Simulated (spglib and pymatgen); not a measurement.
**Ce3HfSb5 in P6₃/mcm**

```cif
data_Ce6Hf2Sb10
_chemical_formula_sum 'Ce6 Hf2 Sb10'
_space_group_name_H-M_alt 'P63/mcm'
_space_group_IT_number 193
_space_group_name_Hall '-P 6c 2'
_cell_length_a 9.54409
_cell_length_b 9.54409
_cell_length_c 6.33961
_cell_angle_alpha 90.000
_cell_angle_beta 90.000
_cell_angle_gamma 120.000
loop_
_atom_site_label
_atom_site_type_symbol
_atom_site_symmetry_multiplicity
_atom_site_Wyckoff_symbol
_atom_site_fract_x
_atom_site_fract_y
_atom_site_fract_z
_atom_site_occupancy
Ce1 Ce 6 g 0.38350 0.38350 0.25000 1
Hf1 Hf 2 b 0.00000 0.00000 0.00000 1
Sb1 Sb 6 g 0.25888 0.25888 0.75000 1
Sb2 Sb 4 d 0.33333 0.66667 0.00000 1
```

**Question.** Decompose the zone-centre vibrations into irreducible representations and say which are IR or Raman active.

**Answer.** Point group 6/mmm, 18 atoms in the primitive cell, 54 modes. Γ = 2A1g + 3A2g + B1g + 2B2g + 3E1g + 5E2g + 4A2u + 4B1u + 2B2u + 6E1u + 4E2u. Acoustic: A2u + E1u. IR active: 3A2u + 5E1u. Raman active: 2A1g + 3E1g + 5E2g. Silent: 3A2g + B1g + 2B2g + 4B1u + 2B2u + 4E2u. (Labels as in phonopy's character tables, standard setting.)

Coordinates from mp-1213881 of the Materials Project (computed, not measured). Worked out with spglib and pymatgen to 0.01 Å.
